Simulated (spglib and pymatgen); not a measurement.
```cif
data_As2Fe2O6Sc2Sr4
_chemical_formula_sum 'Sr4 Sc2 Fe2 As2 O6'
_space_group_name_H-M_alt 'P4/nmm :1'
_space_group_IT_number 129
_space_group_name_Hall 'P 4ab 2ab -1ab'
_cell_length_a 4.12717
_cell_length_b 4.12717
_cell_length_c 16.33530
_cell_angle_alpha 90.000
_cell_angle_beta 90.000
_cell_angle_gamma 90.000
loop_
_space_group_symop_operation_xyz
  'x, y, z'
  '-y+1/2, x+1/2, z'
  '-x, -y, z'
  'y+1/2, -x+1/2, z'
  'x+1/2, -y+1/2, -z'
  '-y, -x, -z'
  '-x+1/2, y+1/2, -z'
  'y, x, -z'
  '-x+1/2, -y+1/2, -z'
  'y, -x, -z'
  'x+1/2, y+1/2, -z'
  '-y, x, -z'
  '-x, y, z'
  'y+1/2, x+1/2, z'
  'x, -y, z'
  '-y+1/2, -x+1/2, z'
loop_
_atom_site_label
_atom_site_type_symbol
_atom_site_symmetry_multiplicity
_atom_site_Wyckoff_symbol
_atom_site_fract_x
_atom_site_fract_y
_atom_site_fract_z
_atom_site_occupancy
Sr1 Sr 2 c 0.00000 0.50000 0.19810 1
Sr2 Sr 2 c 0.00000 0.50000 0.41655 1
Sc1 Sc 2 c 0.50000 0.00000 0.31243 1
Fe1 Fe 2 a 0.00000 0.00000 0.00000 1
As1 As 2 c 0.50000 0.00000 0.09856 1
O1 O 4 f 0.00000 0.00000 0.29317 1
O2 O 2 c 0.50000 0.00000 0.43499 1
```

**Question.** Do the factor-group analysis of the Γ-point phonons.

**Answer.** Point group 4/mmm, 16 atoms in the primitive cell, 48 modes. Γ = 6A1g + 2B1g + 8Eg + 7A2u + B2u + 8Eu. Acoustic: A2u + Eu. IR active: 6A2u + 7Eu. Raman active: 6A1g + 2B1g + 8Eg. Silent: B2u. (Labels as in phonopy's character tables, standard setting.)

The structure is the DFT-relaxed one (GGA, GGA+U or r2SCAN) of Materials Project entry mp-1105960. (spglib and pymatgen; tolerance 0.01 Å.)
